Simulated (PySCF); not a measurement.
Gas-phase reaction: 2 c-Si3H6 + 3 CH3C(CH3)2CH3 ⇌ 6 CH3SiH + 3 C3H8

Energies from PySCF, thermal terms from the rigid-rotor harmonic-oscillator model, ideal gas at 1 bar. † marks an energy on the PBE0/def2-TZVP geometry and frequencies; other levels use their own. 6-31G* has spherical d functions here. All species are closed-shell singlets. B3LYP is the form with VWN-RPA correlation. c-Si3H6, CH3SiH: computed as isolated molecules; such fragments, hydroxides, amides, oligomers or adducts are transient or little studied in the gas. The harmonic model lacks anharmonicity and excited electronic states, which grow with temperature; levels with a mode under 35 cm⁻¹ are left out. Internal rotation in CH3C(CH3)2CH3, CH3SiH, C3H8 is treated as a harmonic vibration of one conformer, which makes the entropy rough.

ΔH° and ΔS° at 298 K: B3LYP/6-31G* 830 kJ, 837 J/K; B3LYP/def2-TZVP† 787 kJ, 841 J/K; BLYP/def2-TZVP† 716 kJ, 841 J/K; HF/6-31G* 748 kJ, 852 J/K.

Task: With the heat capacities included, give log10 K (1 bar) at 600, 1000, 1600, 1800, 2000 K from B3LYP/6-31G*, B3LYP/def2-TZVP†, BLYP/def2-TZVP†, HF/6-31G*.

Result: 
```csv
T (K),B3LYP/6-31G*,B3LYP/def2-TZVP†,BLYP/def2-TZVP†,HF/6-31G*
600,-28.8,-24.8,-18.7,-20.9
1000,-0.6,1.9,5.6,4.6
1600,14.6,16.3,18.6,18.3
1800,17.3,18.8,20.9,20.7
2000,19.5,20.8,22.7,22.6
```
